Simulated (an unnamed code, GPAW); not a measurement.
# How TiPbS3 (model structure) absorbs and reflects light, part 2 of 3

Aim: the dielectric function of TiPbS3 (model structure), and the optical constants that follow from it. The cell was made here by substitution or stacking, whether or not such a phase is known. It was built so: All Hf replaced by Ti and O replaced by S in the Pm-3m structure of HfPbO3. The cell is first relaxed with the unnamed code.

GPAW 26.7.0; DFT, PBE, plane-wave PAW (GPAW data sets), scalar-relativistic, RPA, optical limit.

So far: The structure; Relaxation.

### Step 3. Ground state

The self-consistent density comes first; it also tells whether there is a gap, which decides the occupations and the need for a Drude term.

This step: DFT, PBE, plane-wave PAW (GPAW data sets), scalar-relativistic, ground state (GPAW 26.7.0).

gs.py

```python
from ase import Atoms
from ase.dft.bandgap import bandgap
from gpaw import GPAW, PW, FermiDirac

atoms = Atoms(['Pb', 'Ti', 'S', 'S', 'S'],
              cell=[[4.772777383800, 0.000000000000, 0.000000000000],
                    [0.000000000000, 4.772777383800, 0.000000000000],
                    [0.000000000000, 0.000000000000, 4.772777383800]],
              scaled_positions=[[0.000000000000, 1.000000000000, 1.000000000000],
                                [0.500000000000, 0.500000000000, 0.500000000000],
                                [0.500000000000, 0.500000000000, 0.000000000000],
                                [0.500000000000, 0.000000000000, 0.500000000000],
                                [1.000000000000, 0.500000000000, 0.500000000000]],
              pbc=[True, True, True])
atoms.calc = GPAW(mode=PW(500), xc='PBE', kpts={'size': (5, 5, 5), 'gamma': True},
                  occupations=FermiDirac(0.05), maxiter=150, txt='gs.txt')
print('energy (eV)', atoms.get_potential_energy())
print('Fermi level (eV)', atoms.calc.get_fermi_level())
print('valence electrons', atoms.calc.get_number_of_electrons())
print('gap (eV)', bandgap(atoms.calc, output=None)[0])
print('direct gap (eV)', bandgap(atoms.calc, direct=True, output=None)[0])
atoms.calc.write('gs.gpw')
```

Launch:

```console
OMP_NUM_THREADS=1 python gs.py
```

Numbers of over 12 decimals in the logs are rounded to 6 here.

The log of the run:

```text
__  _  _
 | _ |_)|_||  |
 |__||  | ||/\| - 26.7.0

Versions:
  Python: 3.12.14
  ASE:    3.29.0
  Numpy:  2.5.5
  Scipy:  1.18.1
  Libxc:  7.0.0

Input parameters:
  mode=PW(ecut=500.0),
  kpts=MonkhorstPack(size=(5, 5, 5), gamma=True),
  maxiter=150,
  occupations=Occupations(name='fermi-dirac', width=0.05, fixmagmom=False),
  xc=XC(name='PBE')

Diagonalizing LCAO Hamiltonian
Converting LCAO to pw mode
    .-----------.
   /|           |
  / |           |
 *  |           |
 |  |           |
 | S|    Ti     |
 |  .--S--------.
 | /     S     /
 |/           /
 Pb----------*

Atoms  # Å, Bohr magnetons
|   | symbol |        x |        y |        z |    initial magnetic moments |
| 0 |     Pb | 0.000000 | 4.772777 | 4.772777 | ( 0.0000,  0.0000,  0.0000) |
| 1 |     Ti | 2.386389 | 2.386389 | 2.386389 | ( 0.0000,  0.0000,  0.0000) |
| 2 |      S | 2.386389 | 2.386389 | 0.000000 | ( 0.0000,  0.0000,  0.0000) |
| 3 |      S | 2.386389 | 0.000000 | 2.386389 | ( 0.0000,  0.0000,  0.0000) |
| 4 |      S | 4.772777 | 2.386389 | 2.386389 | ( 0.0000,  0.0000,  0.0000) |

Unit cell  # Å
| periodic |        x |        y |        z |  lengths |    angles |
|      yes | 4.772777 | 0.000000 | 0.000000 | 4.772777 | 90.000000 |
|      yes | 0.000000 | 4.772777 | 0.000000 | 4.772777 | 90.000000 |
|      yes | 0.000000 | 0.000000 | 4.772777 | 4.772777 | 90.000000 |

Number of symmetries: 48
Symmetry operations  # r_c * U_cc + t_c -> r_c
|    | kind |            matrix            |
|  0 |  E   |  1, 0, 0,  0, 1, 0,  0, 0, 1 |
|  1 |  σ   |  1, 0, 0,  0, 1, 0,  0, 0,-1 |
|  2 |  σ   |  1, 0, 0,  0, 0, 1,  0, 1, 0 |
|  3 |  C4  |  1, 0, 0,  0, 0, 1,  0,-1, 0 |
|  4 |  C4  |  1, 0, 0,  0, 0,-1,  0, 1, 0 |
|  5 |  σ   |  1, 0, 0,  0, 0,-1,  0,-1, 0 |
|  6 |  σ   |  1, 0, 0,  0,-1, 0,  0, 0, 1 |
|  7 |  C2  |  1, 0, 0,  0,-1, 0,  0, 0,-1 |
|  8 |  σ   |  0, 1, 0,  1, 0, 0,  0, 0, 1 |
|  9 |  C2  |  0, 1, 0,  1, 0, 0,  0, 0,-1 |
| 10 |  C3  |  0, 1, 0,  0, 0, 1,  1, 0, 0 |
| 11 |  S6  |  0, 1, 0,  0, 0, 1, -1, 0, 0 |
| 12 |  S6  |  0, 1, 0,  0, 0,-1,  1, 0, 0 |
| 13 |  C3  |  0, 1, 0,  0, 0,-1, -1, 0, 0 |
| 14 |  C4  |  0, 1, 0, -1, 0, 0,  0, 0, 1 |
| 15 |  S4  |  0, 1, 0, -1, 0, 0,  0, 0,-1 |
| 16 |  C3  |  0, 0, 1,  1, 0, 0,  0, 1, 0 |
| 17 |  S6  |  0, 0, 1,  1, 0, 0,  0,-1, 0 |
| 18 |  σ   |  0, 0, 1,  0, 1, 0,  1, 0, 0 |
| 19 |  C4  |  0, 0, 1,  0, 1, 0, -1, 0, 0 |
| 20 |  C2  |  0, 0, 1,  0,-1, 0,  1, 0, 0 |
| 21 |  S4  |  0, 0, 1,  0,-1, 0, -1, 0, 0 |
| 22 |  S6  |  0, 0, 1, -1, 0, 0,  0, 1, 0 |
| 23 |  C3  |  0, 0, 1, -1, 0, 0,  0,-1, 0 |
| 24 |  S6  |  0, 0,-1,  1, 0, 0,  0, 1, 0 |
| 25 |  C3  |  0, 0,-1,  1, 0, 0,  0,-1, 0 |
| 26 |  C4  |  0, 0,-1,  0, 1, 0,  1, 0, 0 |
| 27 |  σ   |  0, 0,-1,  0, 1, 0, -1, 0, 0 |
| 28 |  S4  |  0, 0,-1,  0,-1, 0,  1, 0, 0 |
| 29 |  C2  |  0, 0,-1,  0,-1, 0, -1, 0, 0 |
| 30 |  C3  |  0, 0,-1, -1, 0, 0,  0, 1, 0 |
| 31 |  S6  |  0, 0,-1, -1, 0, 0,  0,-1, 0 |
| 32 |  C4  |  0,-1, 0,  1, 0, 0,  0, 0, 1 |
| 33 |  S4  |  0,-1, 0,  1, 0, 0,  0, 0,-1 |
| 34 |  S6  |  0,-1, 0,  0, 0, 1,  1, 0, 0 |
| 35 |  C3  |  0,-1, 0,  0, 0, 1, -1, 0, 0 |
| 36 |  C3  |  0,-1, 0,  0, 0,-1,  1, 0, 0 |
| 37 |  S6  |  0,-1, 0,  0, 0,-1, -1, 0, 0 |
| 38 |  σ   |  0,-1, 0, -1, 0, 0,  0, 0, 1 |
| 39 |  C2  |  0,-1, 0, -1, 0, 0,  0, 0,-1 |
| 40 |  σ   | -1, 0, 0,  0, 1, 0,  0, 0, 1 |
| 41 |  C2  | -1, 0, 0,  0, 1, 0,  0, 0,-1 |
| 42 |  C2  | -1, 0, 0,  0, 0, 1,  0, 1, 0 |
| 43 |  S4  | -1, 0, 0,  0, 0, 1,  0,-1, 0 |
| 44 |  S4  | -1, 0, 0,  0, 0,-1,  0, 1, 0 |
| 45 |  C2  | -1, 0, 0,  0, 0,-1,  0,-1, 0 |
| 46 |  C2  | -1, 0, 0,  0,-1, 0,  0, 0, 1 |
| 47 |  i   | -1, 0, 0,  0,-1, 0,  0, 0,-1 |

BZ-sampling:
  Number of BZ points: 125
  Number of IBZ points: 10

  Monkhorst-Pack size: [5, 5, 5]
  Monkhorst-Pack shift: [0, 0, 0]

K-points  # in reciprocal-cell coordinates
|   |                                coordinates |     weight |
| 0 | (  0.00000000,   0.00000000,   0.00000000) | 0.00800000 |
| 1 | (  0.20000000,   0.00000000,   0.00000000) | 0.04800000 |
| 2 | (  0.20000000,   0.20000000,   0.00000000) | 0.09600000 |
| 3 | (  0.20000000,   0.20000000,   0.20000000) | 0.06400000 |
| 4 | (  0.40000000,   0.00000000,   0.00000000) | 0.04800000 |
| 5 | (  0.40000000,   0.20000000,   0.00000000) | 0.19200000 |
| 6 | (  0.40000000,   0.20000000,   0.20000000) | 0.19200000 |
| 7 | (  0.40000000,   0.40000000,   0.00000000) | 0.09600000 |
| 8 | (  0.40000000,   0.40000000,   0.20000000) | 0.19200000 |
| 9 | (  0.40000000,   0.40000000,   0.40000000) | 0.06400000 |

Plane wave coefficients: 2781
Cutoff: 500.0 eV

Spin-components: 1 (collinear spins)
Bands:           31
Projectors:      27
Spin-degeneracy: 2
Datatype:        complex128

Parallelization:
  kpt:    1
  domain: 1
  band:   1

Density:
  Valence electrons: 44.0
  Components: 1
  Grid points: [25 25 25]
  Charge: 0.0  # |e|

Potential:
  Grid points: [25 25 25]

species:
  Pb:
    name:    Lead
    id:
    Z:       82.0
    valence: 14
    core:    68
    charge:  0.0  # [|e|]
    compensation charges:
      type: gauss
      rc: 0.38  # [Å]
      lmax: 2
    cutoffs:
      filter: 2.36  # [Å]
      core: 2.43  # [Å]
    projectors
    | kind |    occ | energy [eV] | rcut [Å] |
    |   6s |  2.000 |     -11.969 |    1.259 |
    |   6p |  2.000 |      -3.506 |    1.275 |
    |   5d | 10.000 |     -21.211 |    1.217 |
    |    s |        |      15.243 |    1.259 |
    |    p |        |      23.705 |    1.275 |
    |    d |        |       6.001 |    1.217 |

    Using partial waves for Pb as LCAO basis

  Ti:
    name:    Titanium
    id:
    Z:       22.0
    valence: 12
    core:    10
    charge:  0.0  # [|e|]
    compensation charges:
      type: gauss
      rc: 0.38  # [Å]
      lmax: 2
    cutoffs:
      filter: 2.23  # [Å]
      core: 1.02  # [Å]
    projectors
    | kind |    occ | energy [eV] | rcut [Å] |
    |   3s |  2.000 |     -62.623 |    1.270 |
    |   4s |  2.000 |      -4.466 |    1.270 |
    |   3p |  6.000 |     -38.862 |    1.058 |
    |   4p |  0.000 |      -1.466 |    1.058 |
    |   3d |  2.000 |      -4.258 |    1.058 |
    |    d |        |      22.953 |    1.058 |

    Using partial waves for Ti as LCAO basis

  S:
    name:    Sulfur
    id:
    Z:       16.0
    valence: 6
    core:    10
    charge:  0.0  # [|e|]
    compensation charges:
      type: gauss
      rc: 0.24  # [Å]
      lmax: 2
    cutoffs:
      filter: 1.77  # [Å]
      core: 1.66  # [Å]
    projectors
    | kind |    occ | energy [eV] | rcut [Å] |
    |   3s |  2.000 |     -17.254 |    0.974 |
    |   3p |  4.000 |      -7.008 |    0.979 |
    |    s |        |       9.957 |    0.974 |
    |    p |        |      20.203 |    0.979 |
    |    d |        |       0.000 |    0.900 |

    Using partial waves for S as LCAO basis

Reference energy: -623071.337339  # eV

eigensolver:
  PPCG
  Converge bands: occupied
  niter=2

density mixing:
  MSR1-Mixer
  Pratt-step length: 0.05
  Maximum mixing coefficient: 0.75
  Old densities: 10
  SVD Regularization: 0.005
  Good broyden scale: 1.0
  Trust region scale: 1.0
  Backstep threshold: 4.0
  History deletion threshold: 6.0
  Fourier metric: weight=20.0, sigma=0.015

occupation numbers:
  Fermi-Dirac:
    width: 0.0500  # eV

poisson solver:
  ecut: 4000.0  # eV

xc functional:
  name: PBE with 2 nearest neighbor stencil

convergence criteria:
- Maximum [total energy] change in last 3 cyles: 0.0005 eV / valence electron
- Maximum integral of absolute [dens]ity change: 0.0001 electrons / valence electron
- Maximum integral of absolute [eigenst]ate change: 4e-08 eV^2 / valence electron
maximum number of iterations: 150

SCF iterations
|iter     |      energy | eigst |  dens |
|iter:   1||  -28.556205 | -0.09 |       |
|iter:   2||  -28.043344 | -1.56 | -1.04 |
|iter:   3||  -26.623632 | -1.20 | -1.11 |
|iter:   4||  -26.746793 | -1.94 | -1.60 |
|iter:   5||  -26.532996 | -2.33 | -1.55 |
|iter:   6||  -26.535802 | -3.04 | -2.02 |
|iter:   7||  -26.535478c| -3.88 | -2.51 |
|iter:   8||  -26.534704c| -4.68 | -2.76 |
|iter:   9||  -26.534794c| -5.08 | -2.89 |
|iter:  10||  -26.534738c| -6.54 | -3.75 |
|iter:  11||  -26.534748c| -7.56c| -4.62c|

Converged in 11 steps
Energy contributions relative to reference atoms: (reference = -623071.337339)

Energy contributions:
  Kinetic:          33.669260
  Coulomb:         -36.008767
  Zero:              0.123012
  External:          0.000000
  Xc:              -24.304934
  Entropy:          -0.026636
  Spinorbit:         0.000000
  ----------------------------
  Free energy:     -26.548065
  Extrapolated:    -26.534748

dipole moment: (-35.430008, -35.430008, -35.430008)  # |e|*Ang

Fermi level: 6.179
Eigenvalues  # (at kpt = [0.000, 0.000, 0.000])
| band index |      eig [eV] | occ [0-2] |
|          0 |       -51.492 |     2.000 |
|        ... |               |           |
|         17 |         4.913 |     2.000 |
|         18 |         4.913 |     2.000 |
|         19 |         5.405 |     2.000 |
|         20 |         5.405 |     2.000 |
|         21 |         5.405 |     2.000 |
|         22 |         6.140 |     1.372 |
|         23 |         6.140 |     1.372 |
|         24 |         6.140 |     1.372 |
|         25 |         7.493 |     0.000 |
|         26 |         7.493 |     0.000 |
|         27 |        10.173 |     0.000 |
|         28 |        10.173 |     0.000 |
|         29 |        10.173 |     0.000 |
|         30 |        12.176 |     0.000 |

No gap
No difference between direct/indirect transitions

--- standard output ---
energy (eV) -26.534748
Fermi level (eV) 6.178589
valence electrons 44.0
gap (eV) 0.0
direct gap (eV) 0.0
```

Read-outs, printed or worked out from the files:

- energy: -26.53 eV
- Fermi energy: 6.179 eV
- electrons: 44

There are states at the Fermi level within the smearing, so the occupations stay smeared and the carriers get a Drude term.

### Step 4. Bands for the response

The response needs many more empty bands than the density does.

This step: DFT, PBE, plane-wave PAW (GPAW data sets), scalar-relativistic, bands at fixed density (GPAW 26.7.0).

nscf.py

```python
from ase.dft.bandgap import bandgap
from gpaw import GPAW, FermiDirac

calc = GPAW('gs.gpw').fixed_density(kpts={'size': (7, 7, 7), 'gamma': True}, nbands=64, convergence={'bands': 58},
                                    occupations=FermiDirac(0.05), txt='nscf.txt')
print('gap (eV)', bandgap(calc, output=None)[0])
print('direct gap (eV)', bandgap(calc, direct=True, output=None)[0])
print('top band over the Fermi level (eV)', min(calc.get_eigenvalues(kpt=k)[57] for k in range(len(calc.get_ibz_k_points()))) - calc.get_fermi_level())
calc.write('full.gpw', mode='all')
```

Launch:

```console
OMP_NUM_THREADS=1 python nscf.py
```

The log of the run:

```text
Diagonalizing LCAO Hamiltonian
Converting LCAO to pw mode
convergence criteria:
- Maximum integral of absolute [eigenst]ate change: 4e-08 eV^2 / valence electron
maximum number of iterations: 150

SCF iterations
|iter     |      energy | eigst |  dens |
|iter:   1||             | +3.20 |       |
|iter:   2||             | +2.05 |       |
|iter:   3||             | +1.05 |       |
|iter:   4||             | -0.05 |       |
|iter:   5||             | -0.87 |       |
|iter:   6||             | -1.82 |       |
|iter:   7||             | -2.62 |       |
|iter:   8||             | -3.59 |       |
|iter:   9||             | -4.41 |       |
|iter:  10||             | -5.37 |       |
|iter:  11||             | -6.17 |       |
|iter:  12||             | -7.03 |       |
|iter:  13||             | -7.44c|       |
SCF steps: 13
  __  _  _
 | _ |_)|_||  |
 |__||  | ||/\| - 26.7.0

Versions:
  Python: 3.12.14
  ASE:    3.29.0
  Numpy:  2.5.5
  Scipy:  1.18.1
  Libxc:  7.0.0

Input parameters:
  mode=PW(ecut=500.0),
  convergence={'bands': 58},
  gpts=array([25, 25, 25]),
  kpts=MonkhorstPack(size=(7, 7, 7), gamma=True),
  maxiter=150,
  nbands=64,
  occupations=Occupations(name='fermi-dirac', width=0.05, fixmagmom=False),
  parallel={},
  xc=XC(name='PBE')

--- standard output ---
gap (eV) 0.0
direct gap (eV) 0.0
top band over the Fermi level (eV) 19.167506
```

[end of part 2 of 3]

[Machine, clock and banner lines and Python warnings are left out of the logs.]

[Logs are printed without paths, hosts, clocks, repeated set-up lines and the standing remarks that a program may print on its own settings, such as how far it seeks lower states.]

[Hosts, paths, dates, database ids (printed as entryN), source tags and the programs' standing remarks are cut or masked in the printed files.]
